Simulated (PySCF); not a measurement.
Gas-phase reaction: 4 AlH2Cl → 2 AlHCl2 + 3 H2 + 2 Al

Method: PySCF energies plus ideal-gas RRHO corrections (1 bar). † marks an energy on the PBE0/def2-TZVP geometry and frequencies; other levels use their own. Open shells (unrestricted): Al (multiplicity 2); the rest are closed-shell singlets. Spin-orbit splitting is ignored; it lowers the true energy and changes the entropy of Al. B3LYP is the form with VWN-RPA correlation. AlH2Cl, AlHCl2: computed as isolated molecules; such fragments, hydroxides, amides, oligomers or adducts are transient or little studied in the gas.

PBE/def2-TZVP† gives ΔH°(298 K) = 401 kJ.

**Question.** What do PBE/def2-SVP, PBE0/def2-SVP†, B3LYP/def2-TZVP† give?

**Answer.** PBE/def2-SVP: 430 kJ; PBE0/def2-SVP†: 445 kJ; B3LYP/def2-TZVP†: 411 kJ. For scale, ΔH°(298 K) is 401 kJ at this level, 438 kJ at ωB97M-V/def2-TZVP†, and runs from 372 to 1139 kJ over the 20 levels computed.
